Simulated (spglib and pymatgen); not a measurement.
**LiZnPO$_{4}$ structure problem**

Consider the following.

```
CELL_PARAMETERS angstrom
     10.17240     0.00000     0.00000
      0.00000     5.03622     0.00000
      0.00000     0.00000     6.77432
ATOMIC_POSITIONS crystal
  Li 0.65347 0.18618 0.71372
  Li 0.34653 0.81382 0.21372
  Li 0.84653 0.68618 0.21372
  Li 0.15347 0.31382 0.71372
  Zn 0.34540 0.81389 0.71304
  Zn 0.65460 0.18611 0.21304
  Zn 0.15460 0.31389 0.21304
  Zn 0.84540 0.68611 0.71304
  P  0.09450 0.81567 0.46300
  P  0.90550 0.18433 0.96300
  P  0.40550 0.31567 0.96300
  P  0.59450 0.68433 0.46300
  O  0.34107 0.19992 0.77298
  O  0.65893 0.80008 0.27298
  O  0.15893 0.69992 0.27298
  O  0.84107 0.30008 0.77298
  O  0.83876 0.29984 0.15103
  O  0.16124 0.70016 0.65103
  O  0.66124 0.79984 0.65103
  O  0.33876 0.20016 0.15103
  O  0.44611 0.75697 0.46620
  O  0.55389 0.24303 0.96620
  O  0.05389 0.25697 0.96620
  O  0.94611 0.74303 0.46620
  O  0.11539 0.12206 0.46102
  O  0.88461 0.87794 0.96102
  O  0.38461 0.62206 0.96102
  O  0.61539 0.37794 0.46102
```

### Question
Find the space group, the conventional cell and the occupied Wyckoff positions.

### Answer
Orthorhombic, point group mm2, Pearson symbol oP28; the primitive cell holds 28 atoms. Sites, in one of the equivalent choices of origin:

Space group Pna2₁ (No. 33); a = 10.1724 Å, b = 5.0362 Å, c = 6.7743 Å, α = β = γ = 90.00°

```csv
atom,site,symmetry,x,y,z
Li,4a,1,0.1535,0.3138,0.7137
Zn,4a,1,0.1546,0.3139,0.2130
P,4a,1,0.0945,0.8157,0.4630
O,4a,1,0.1589,0.6999,0.2730
O,4a,1,0.3388,0.2002,0.1510
O,4a,1,0.0539,0.2570,0.9662
O,4a,1,0.1154,0.1221,0.4610
```

Structure: Materials Project mp-559934, relaxed with DFT. Worked out with spglib and pymatgen to 0.01 Å.
